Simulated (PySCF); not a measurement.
CCl2F2, SMILES ClC(F)(Cl)F.

Geometry optimised at PBE-D3(BJ)/def2-SVP.

Two levels are set side by side: TDDFT-PBE/def2-SVPD (PySCF) and TDDFT-B3LYP/def2-SVPD (PySCF). Vertical, same geometry. The lowest singlet is HOMO→LUMO 98 % with PBE and HOMO→LUMO 98 % with the other functional; states are paired by order. Differences are taken from unrounded values.

| quantity | TDDFT-B3LYP |
|---|---|
| lowest singlet excitation (eV) | 6.59 |
| lowest triplet excitation (TDA) (eV) | 5.87 |
| first bright state (f over 0.05) (eV) | 9.15 |
| its oscillator strength | 0.21 |

What does TDDFT-PBE give, and how far is it from TDDFT-B3LYP? (The exact figures need the calculation; the answer reports its results.)


```tsv
quantity	TDDFT-PBE	TDDFT-PBE minus TDDFT-B3LYP
lowest singlet excitation (eV)	6.20	-0.39
lowest triplet excitation (TDA) (eV)	5.57	-0.29
first bright state (f over 0.05) (eV)	8.52	-0.63
its oscillator strength	0.09	-0.12
```

A lower first singlet is the usual sign of a functional without exact exchange. Differences between two approximate levels are no errors against the true value.

Rough cost on one machine, each run with all the roots and properties that it gave: TDDFT-B3LYP against TDDFT-PBE about 3 times.
